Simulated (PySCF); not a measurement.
disilene (H₄Si₂), SMILES [SiH2]=[SiH2]. Heavy atoms are numbered as in [SiH2:1]=[SiH2:2]. Hydrogens are named by the atom that carries them.

The structure is a stationary point at TPSSh-D3(BJ)/def2-TZVP.

The numbers are results of PySCF with HF/def2-TZVPD, not measurements.

Atomic charges (e), one atom of each kind:

| atom | IAO | meta-Löwdin |
|---|---|---|
| Si1 (SiH2) | 0.24 | ? |
| H on Si1 | -0.12 | ? |

Q: Some entries are withheld; supply them. (An estimate is asked for; the answer gives what the named calculation found.)

A: 
- Si1 (SiH2), meta-Löwdin: 0.18
- H on Si1, meta-Löwdin: -0.09
